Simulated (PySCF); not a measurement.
Gas-phase reaction: 2 GeF₂ + O = GeO + GeF₄

Computed with PySCF and rigid-rotor harmonic-oscillator thermochemistry at 1 bar. † marks an energy on the PBE0/def2-TZVP geometry and frequencies; other levels use their own. 6-31G* has spherical d functions here. Open shells (unrestricted): O (multiplicity 3); the rest are closed-shell singlets. Spin-orbit splitting is ignored; it lowers the true energy and changes the entropy of O. B3LYP is the form with VWN-RPA correlation. Ge: all electrons, no relativistic terms.

```json
[
 {"level": "B3LYP/6-31G*", "ΔH°(298 K), kJ": "___"},
 {"level": "BLYP/def2-TZVP†", "ΔH°(298 K), kJ": "___"},
 {"level": "HF/def2-TZVP†", "ΔH°(298 K), kJ": "-190"},
 {"level": "M06-2X/def2-TZVP†", "ΔH°(298 K), kJ": "___"},
 {"level": "PBE0/def2-SVP†", "ΔH°(298 K), kJ": "-393"},
 {"level": "ωB97X-V/def2-TZVP†", "ΔH°(298 K), kJ": "-407"}
]
```

Problem. Fill in the missing entries.

Solution. 
- B3LYP/6-31G*, ΔH°(298 K), kJ: -371
- BLYP/def2-TZVP†, ΔH°(298 K), kJ: -381
- M06-2X/def2-TZVP†, ΔH°(298 K), kJ: -427
